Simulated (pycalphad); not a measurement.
Computed with pycalphad from the COST 507 light-alloy database (1999), at 1 atm. These are 1990s assessments: newer ones move some temperatures and phases. Phase fractions are per mole of atoms. Kinetics are ignored, which matters at the lower temperatures.

**Question.** Give the equilibrium state of Ta-16.86Ti (wt.%) at 2177 °C.

**Answer.** 
```
T = 2450.00 K, P = 101325 Pa, N = 1 mol of atoms
G = -188025 J/mol, H = 76937 J/mol, S = 108.15 J/(mol K)  (SER reference)
chemical potentials (J/mol): Ta -191888, Ti -182987
phase             fraction      x(Ta)      x(Ti)
BCC_A2              0.7556     0.6065     0.3935
LIQUID              0.2444     0.4409     0.5591
```

**Question.** Give the equilibrium state of Ta-16.86Ti (wt.%) at 452 °C.

**Answer.** bcc, fraction 0.713, with 6.8 Ti wt.%; hcp, fraction 0.287, with 92.2 Ti wt.%.

BCC_A2 is bcc.
